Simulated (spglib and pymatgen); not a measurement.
Space group Fm-3m (No. 225); a = b = c = 8.087 Å, α = β = γ = 90.00°

```
atom  site  symmetry       x       y       z
----  ----  --------  ------  ------  ------
K       4a      m-3m  0.0000  0.0000  0.0000
Eu      4b      m-3m  0.5000  0.5000  0.5000
Nb      8c      -43m  0.2500  0.2500  0.2500
O      24d      m.mm  0.0000  0.2500  0.2500
```

Q: How many optical modes are there at Γ, of which symmetry, and which show in IR and Raman spectra?

A: Point group m-3m, 10 atoms in the primitive cell, 30 modes. Γ = T2g + A2u + Eu + 6T1u + 2T2u. Acoustic: T1u. IR active: 5T1u. Raman active: T2g. Silent: A2u + Eu + 2T2u. (Labels as in phonopy's character tables, standard setting.)

Structure: Materials Project mp-1523183, relaxed with DFT. (spglib and pymatgen; tolerance 0.01 Å.)
